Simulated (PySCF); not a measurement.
Gas-phase reaction: CH₂CF₂ + H₂ = 2 CH₂F

Computed with PySCF (xtb for GFN2) and rigid-rotor harmonic-oscillator thermochemistry at 1 bar. † marks an energy on the PBE0/def2-TZVP geometry and frequencies; other levels use their own. 6-31G* has spherical d functions here. Open shells (unrestricted): CH₂F (multiplicity 2); the rest are closed-shell singlets. GFN2 has no spin-polarisation term. CH₂F: computed as isolated molecules; such fragments, hydroxides, amides, oligomers or adducts are transient or little studied in the gas.

| level | ΔH°(298 K), kJ |
|---|---|
| BLYP/def2-TZVP† | [?] |
| GFN2-xTB | [?] |
| HF/6-31G* | 175 |
| HF/def2-TZVP† | 164 |
| M06-2X/def2-TZVP† | 291 |
| PBE/def2-TZVP† | [?] |
| PBE0/def2-QZVP† | 264 |
| r2SCAN/def2-TZVP† | 263 |
| ωB97M-V/def2-TZVP† | [?] |

Question: Fill in the missing entries.

Answer: 
- BLYP/def2-TZVP†, ΔH°(298 K), kJ: 273
- GFN2-xTB, ΔH°(298 K), kJ: 346
- PBE/def2-TZVP†, ΔH°(298 K), kJ: 283
- ωB97M-V/def2-TZVP†, ΔH°(298 K), kJ: 292
